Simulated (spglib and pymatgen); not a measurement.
```cif
data_Pd4Yb4
_chemical_formula_sum 'Yb4 Pd4'
_space_group_name_H-M_alt 'Pnma'
_space_group_IT_number 62
_space_group_name_Hall '-P 2ac 2n'
_cell_length_a 7.16340
_cell_length_b 4.40852
_cell_length_c 5.63365
_cell_angle_alpha 90.000
_cell_angle_beta 90.000
_cell_angle_gamma 90.000
loop_
_space_group_symop_operation_xyz
  'x, y, z'
  '-x, -y, -z'
  '-x+1/2, -y, z+1/2'
  'x+1/2, y, -z+1/2'
  'x+1/2, -y+1/2, -z+1/2'
  '-x+1/2, y+1/2, z+1/2'
  '-x, y+1/2, -z'
  'x, -y+1/2, z'
loop_
_atom_site_label
_atom_site_type_symbol
_atom_site_symmetry_multiplicity
_atom_site_Wyckoff_symbol
_atom_site_fract_x
_atom_site_fract_y
_atom_site_fract_z
_atom_site_occupancy
Yb1 Yb 4 c 0.18001 0.25000 0.13501 1
Pd1 Pd 4 c 0.04110 0.25000 0.64494 1
```

Problem. Which lines does a powder of this crystal give with Fe Kα radiation (λ = 1.93735 Å)?

Solution. Simulated powder pattern, Fe Kα, λ = 1.93735 Å (kinematic, ideal powder, no thermal factors, no anomalous dispersion; the 30 strongest lines at most, above 1 %, up to 2θ = 90°):

| 2θ (°) | I/Imax (%) | hkl |
|---|---|---|
| 25.27 | 3.0 | (101) |
| 32.40 | 8.4 | (011) |
| 36.12 | 55 | (111) |
| 37.38 | 11 | (201) |
| 40.23 | 3.4 | (002) |
| 40.79 | 96 | (210) |
| 43.37 | 77 | (102) |
| 45.73 | 100 | (211) |
| 50.92 | 91 | (112) |
| 52.14 | 55 | (020) |
| 52.29 | 35 | (301) |
| 58.63 | 1.8 | (212) |
| 58.99 | 11 | (311) |
| 65.90 | 5.1 | (221) |
| 67.84 | 1.5 | (022) |
| 68.21 | 2.1 | (013) |
| 69.16 | 25 | (401) |
| 70.08 | 40 | (122) |
| 70.26 | 11 | (312) |
| 70.45 | 13 | (113) |
| 71.24 | 1.8 | (203) |
| 71.44 | 3.8 | (410) |
| 74.98 | 4.5 | (411) |
| 76.97 | 24 | (321) |
| 77.00 | 9.2 | (213) |
| 82.03 | 18 | (303) |
| 86.91 | 12 | (004) |
| 87.59 | 7.5 | (313) |
| 87.98 | 5.6 | (131) |
| 88.48 | 2.1 | (501) |

Structure: Materials Project mp-1079587, relaxed with DFT. By spglib and pymatgen, symprec 0.01 Å.
